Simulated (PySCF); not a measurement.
Gas-phase reaction: 2 SiH₃I ⇌ I₂ + 2 SiH₂ + 2 H

Computed with PySCF and rigid-rotor harmonic-oscillator thermochemistry at 1 bar. 'Table' is the NASA 1993 thermochemical table (part measured, part estimated). After a fit of one offset per element over all species, the range-separated, M06-2X, PBE0/def2-QZVP and CCSD(T)/def2-TZVPP enthalpies, where run, lie to one side of the table for I₂ (+16 kJ/mol): a fault of the table's entry, another state or a shared error of the levels is possible; this was not checked at source. † marks an energy on the PBE0/def2-TZVP geometry and frequencies. MP2 freezes the core. Open shells (unrestricted): H (multiplicity 2); the rest are closed-shell singlets. I: scalar-relativistic def2 core potential, no spin-orbit coupling. For this reaction the table lies outside the span of B3LYP, CCSD(T), M06-2X, MP2, PBE0, r2SCAN, ωB97M-V, ωB97X-V in their largest bases here; which side is off was not settled. MP2 isn't extrapolated to the basis-set limit; its ΔH°(298 K) is 1036.8 kJ in def2-SVP and 1076.4 kJ in def2-TZVPP. The harmonic model lacks anharmonicity and excited electronic states, which grow with temperature; levels with a mode under 35 cm⁻¹ are left out. The table's entry may be an old estimate for SiH₃I, SiH₂ (not checked at source).

ΔH° and ΔS° at 298 K: table 993 kJ, 363 J/K; MP2/def2-SVP† 1037 kJ, 362 J/K; PBE/def2-TZVP† 1029 kJ, 362 J/K; PBE0/def2-QZVP† 1056 kJ, 362 J/K; r2SCAN/def2-TZVP† 1090 kJ, 362 J/K; LDA/def2-TZVP† 1129 kJ, 362 J/K.

Question: With the heat capacities included, give log10 K at 500, 800, 1000, 1800, 2000 K for each.

Answer: 
| T (K) | table | MP2/def2-SVP† | PBE/def2-TZVP† | PBE0/def2-QZVP† | r2SCAN/def2-TZVP† | LDA/def2-TZVP† |
|---|---|---|---|---|---|---|
| 500 | -84.6 | -89.2 | -88.3 | -91.2 | -94.8 | -98.9 |
| 800 | -45.3 | -48.3 | -47.8 | -49.5 | -51.8 | -54.4 |
| 1000 | -32.1 | -34.7 | -34.2 | -35.6 | -37.5 | -39.5 |
| 1800 | -8.6 | -10.5 | -10.2 | -11.0 | -12.0 | -13.2 |
| 2000 | -5.7 | -7.5 | -7.2 | -8.0 | -8.9 | -9.9 |
Ten kJ in ΔG° is worth 1.04 decades in K at 500 K and 0.26 at 2000 K. Holding ΔH° and ΔS° at their 298 K values would give -7.0 (table), -8.1 (MP2/def2-SVP†), -7.9 (PBE/def2-TZVP†) at 2000 K.
